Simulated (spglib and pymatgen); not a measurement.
**La3InN in Pm-3m**

Space group Pm-3m (No. 221); a = 5.138 Å, b = 5.138 Å, c = 5.138 Å, α = 90.00°, β = 90.00°, γ = 90.00°

| atom | site | symmetry | x | y | z |
|---|---|---|---|---|---|
| La | 3c | 4/mm.m | 0.0000 | 0.5000 | 0.5000 |
| In | 1a | m-3m | 0.0000 | 0.0000 | 0.0000 |
| N | 1b | m-3m | 0.5000 | 0.5000 | 0.5000 |

Question: Expand the sites to the full conventional cell.

Answer: 5 atoms, in fractional coordinates:

```tsv
atom	x	y	z
La	0.0000	0.5000	0.5000
La	0.5000	0.0000	0.5000
La	0.5000	0.5000	0.0000
In	0.0000	0.0000	0.0000
N	0.5000	0.5000	0.5000
```

The structure is the DFT-relaxed one (GGA, GGA+U or r2SCAN) of Materials Project entry mp-20999. By spglib and pymatgen, symprec 0.01 Å.
